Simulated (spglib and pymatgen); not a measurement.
Space group P6₃/mcm (No. 193); a = b = 8.464 Å, c = 6.382 Å, α = β = 90.00°, γ = 120.00°

| atom | site | symmetry | x | y | z |
|---|---|---|---|---|---|
| Dy | 4d | 3.2 | 0.3333 | 0.6667 | 0.0000 |
| Dy | 6g | m2m | 0.2240 | 0.2240 | 0.2500 |
| Si | 6g | m2m | 0.5928 | 0.5928 | 0.2500 |
| C | 2b | -3.m | 0.0000 | 0.0000 | 0.0000 |

Q: Generate every atomic position in the conventional cell.

A: 18 atoms, in fractional coordinates:

```tsv
atom	x	y	z
Dy	0.3333	0.6667	0.0000
Dy	0.3333	0.6667	0.5000
Dy	0.6667	0.3333	0.0000
Dy	0.6667	0.3333	0.5000
Dy	0.0000	0.2240	0.7500
Dy	0.0000	0.7760	0.2500
Dy	0.2240	0.0000	0.7500
Dy	0.2240	0.2240	0.2500
Dy	0.7760	0.0000	0.2500
Dy	0.7760	0.7760	0.7500
Si	0.0000	0.4072	0.2500
Si	0.0000	0.5928	0.7500
Si	0.4072	0.0000	0.2500
Si	0.4072	0.4072	0.7500
Si	0.5928	0.0000	0.7500
Si	0.5928	0.5928	0.2500
C	0.0000	0.0000	0.0000
C	0.0000	0.0000	0.5000
```

Coordinates from mp-1105665 of the Materials Project (computed, not measured). By spglib and pymatgen, symprec 0.01 Å.
